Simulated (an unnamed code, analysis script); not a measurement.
# Free-standing square Ir monolayer, spacing 2.904 Å: E(M) from dE/dM

For a free-standing square Ir monolayer, spacing 2.904 Å, rebuild E(M) from the holding fields alone, and find where a free run should settle.

Method: PBE, PAW set soft_1, in the unnamed code.

### 1. The starting structure

The cell holds 1 atom: 1 Ir. Its edges and angles: a = 2.904 Å, b = 2.904 Å, c = 14.000 Å, α = 90.0°, β = 90.0°, γ = 90.0°. An idealised lattice of chosen spacing, in vacuum. Vacuum lies along c.

### 2. One of the runs

The input, input.yaml:

```yaml
crystal:
  lattice:
    - [2.904, 0.0, 0.0]
    - [0.0, 2.904, 0.0]
    - [0.0, 0.0, 14.0]
  atoms:
    - { symbol: Ir, position: [0.0, 0.0, 0.5], spin: 0.206 }
magnetization:
  spin_polarized: true
  initial_magnetization: 0.206
  spin_locking: { lock_magnetization: hard }
kpoints:
  mp_grid: { grid: [19, 19, 1] }
hamiltonian:
  xc: pbe
  pseudopotentials: { kind: paw, paw: { folder: soft_1 } }
scf:
  occupations: { method: fermi_dirac, width: 0.1 }
  max_iter: 120
  convergence: { dr2_threshold: 1.0e-08 }
  lower_state_search: "off"
basis:
  ecutwfc: 420.0
```

Started as:

```bash
dft run input.yaml --threads 1 --pin off --max-ram 2560MiB --backend cpu --events-out ev --progress --plain --runs-dir out
```

Numbers of over 12 decimals in the logs are rounded to 6 here.

Log:

```text
Engine: dft, aarch64-unknown-linux-gnu
Pseudopotentials: kind: paw
Pseudopotential: Ir, paw, valence charge 17, recommended cutoff 420 eV (normal), soft_1/Ir.paw
Functional definition: PBE
  parameter kappa = 0.804
  parameter beta = 0.066725
  exchange = pbe_x(kappa = kappa, mu = beta*pi^2/3)
  correlation = pbe_c(beta = beta)
Crystal: 1 atoms, lattice volume = 118.065 Å³
[...]
E_nonlocal   = 191.688878
  E_hartree    = 3272.653469
  E_xc         = -224.051361
  E_vxc        = -248.072594  (∫ρ·V_xc dr)
  E_paw        = -9265.656918  (= ΣΔE_a)
  E_vpaw       = -281.659874  (= ΣTr[D̂ρ^β])
  E_aug_tail   = 0.000357  (compensation charges beyond the density's cutoff)
  E_ewald      = 822.704078
  E_smearing   = -0.135115  (= −TS)
  E_closure    = 0.000000  (closes the sum)
  Σ components = -11933.195889   (vs F -11933.195889, Δ=0.00e0)
[key lines of the parts left out:]
SCF converged after 12 iterations
Magnetization: 0.2060 μB (8.6030 up, 8.3970 down)
Free energy (F): -11933.195889 eV
Fermi energy:    -2.354210 (↑ -2.381000, ↓ -2.327419) eV
```

It took 7.7 s on 1 thread of Arm Neoverse V2, shared host; peak memory 0.38 GiB.

### 3. The table

The runs differ in the fixed total moment M alone. Energies count from a run without spin. The field is B = (E_F↑ − E_F↓)/2μB.

| M (μB a cell) | E (meV a cell) | B (T) |
| --- | --- | --- |
| 0.206 | -2.94 | -463 |
| 0.412 | -10.41 | -774 |
| 0.619 | -21.26 | -1033 |
| 0.825 | ? | -1266 |
| 1.031 | -51.26 | -1450 |
| 1.237 | -69.18 | -1529 |
| 1.444 | -86.92 | -1377 |
| 1.65 | -100.00 | -682 |
| 1.856 | -98.13 | 1328 |
| 2.062 | -61.48 | 5133 |
| 2.269 | 26.05 | 9514 |

Wanted: E at M = 0.825 μB.

### 4. The relation

Moving δN electrons from the down to the up channel costs (E_F↑ − E_F↓) δN and raises M by 2 μB δN, so dE/dM = (E_F↑ − E_F↓)/2μB = B, and one tesla is 0.05788 meV per μB. Between neighbours the trapezoid rule gives ΔE ≈ ½ (B₁ + B₂) ΔM × 0.05788:

| from M | to M | ΔE by the rule (meV) | ΔE of the runs (meV) |
| --- | --- | --- | --- |
| 0.206 | 0.412 | -7.38 | -7.47 |
| 0.412 | 0.619 | -10.83 | -10.86 |
| 0.619 | 0.825 | -13.71 | ? |
| 0.825 | 1.031 | -16.19 | ? |
| 1.031 | 1.237 | -17.77 | -17.91 |
| 1.237 | 1.444 | -17.41 | -17.75 |
| 1.444 | 1.65 | -12.28 | -13.08 |
| 1.65 | 1.856 | 3.85 | 1.87 |
| 1.856 | 2.062 | 38.52 | 36.66 |
| 2.062 | 2.269 | 87.75 | 87.52 |

So E(0.825) ≈ -21.26 + ½ × (-1033 + -1266) × 0.206 × 0.05788 = -34.97 meV.

### 5. Where the field vanishes

B changes sign from negative to positive between 1.65 and 1.856 μB, a minimum of E. Linear interpolation puts B = 0 at M = 1.65 + 682 × 0.206 / 2010 = 1.72 μB.

### 6. Results

```yaml
predicted_energy: -35.0 meV
computed_energy: -35.0 meV
moment_at_b_0_by_hand_and_by_a_free_run: 1.72 and 1.75 μB
```

**Reading.** The rule predicts -34.97 meV, and the run gave -35.00 meV; the trapezoid rule takes B as linear between the points. A free run settled at 1.75 μB, against 1.72 μB by hand. Only parallel starts were used; spin–orbit coupling and spin fluctuations are left out. Energies are free energies at a smearing of 0.1 eV, and with partly filled levels differences shift, at times strongly, as the smearing goes to zero. The cell was taken as built, with atoms unrelaxed. In doubt: the program's search for lower states was switched off, so a lower magnetic state than those reached may exist.

[Logs and program files are shortened in this print: banners, set-up blocks, solver, clock and traceback lines can be left out without a mark of their own.]

[Logs are printed without paths, hosts, clocks, repeated set-up lines and the standing remarks that a program may print on its own settings, such as how far it seeks lower states.]

[Hosts, paths, dates, database ids (printed as entryN), source tags and the programs' standing remarks are cut or masked in the printed files.]
